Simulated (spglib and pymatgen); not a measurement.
Space group Cmcm (No. 63); a = 3.712 Å, b = 13.109 Å, c = 9.808 Å, α = 90.00°, β = 90.00°, γ = 90.00°

| atom | site | symmetry | x | y | z |
|---|---|---|---|---|---|
| Na | 4c | m2m | 0.0000 | 0.2492 | 0.7500 |
| Zr | 4a | 2/m.. | 0.0000 | 0.0000 | 0.0000 |
| Cu | 4c | m2m | 0.0000 | 0.4703 | 0.2500 |
| S | 4c | m2m | 0.0000 | 0.0780 | 0.2500 |
| S | 8f | m.. | 0.0000 | 0.3694 | 0.0601 |

The cell is strained by -3 % along [010]; perpendicular directions and fractional coordinates are kept.

Problem. Give the symmetry of the changed crystal and its independent sites.

Solution. Orthorhombic, point group mmm (order 8, from 8), Pearson symbol oS24. Geometry alone; nothing is said of energy. Sites in one of the equivalent settings:

Space group Cmcm (No. 63); a = 3.7117 Å, b = 12.7153 Å, c = 9.8079 Å, α = β = γ = 90.00°

```tsv
atom	site	symmetry	x	y	z
Na	4c	m2m	0.0000	0.2492	0.7500
Zr	4a	2/m..	0.0000	0.0000	0.0000
Cu	4c	m2m	0.0000	0.4703	0.2500
S	4c	m2m	0.0000	0.0780	0.2500
S	8f	m..	0.0000	0.3694	0.0601
```

Structure: Materials Project mp-9107, relaxed with DFT. Worked out with spglib and pymatgen to 0.01 Å.
